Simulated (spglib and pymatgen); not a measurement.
```cif
data_Mn4O12Ti4
_chemical_formula_sum 'Ti4 Mn4 O12'
_space_group_name_H-M_alt 'Pnma'
_space_group_IT_number 62
_space_group_name_Hall '-P 2ac 2n'
_cell_length_a 5.39843
_cell_length_b 7.56135
_cell_length_c 5.20590
_cell_angle_alpha 90.000
_cell_angle_beta 90.000
_cell_angle_gamma 90.000
loop_
_atom_site_label
_atom_site_type_symbol
_atom_site_symmetry_multiplicity
_atom_site_Wyckoff_symbol
_atom_site_fract_x
_atom_site_fract_y
_atom_site_fract_z
_atom_site_occupancy
Ti1 Ti 4 a 0.00000 0.00000 0.00000 1
Mn1 Mn 4 c 0.44760 0.25000 0.01230 1
O1 O 4 c 0.04360 0.25000 0.88830 1
O2 O 8 d 0.19460 0.05860 0.30950 1
```

Problem. With the formal charges Ti +4, Mn +2, O -2, give the electrostatic site potentials and the Ewald energy per formula unit.

Solution. Ewald energy -185.13 eV per TiMnO3 (-17862 kJ/mol). Potentials: Ti (4a) -44.26 V, Mn (4c) -23.15 V, O (4c) 24.52 V, O (8d) 24.47 V (zero of potential: the cell average). This is the point-charge term alone, without repulsion, polarisation or covalency.

Coordinates from mp-556925 of the Materials Project (computed, not measured). By spglib and pymatgen, symprec 0.01 Å.
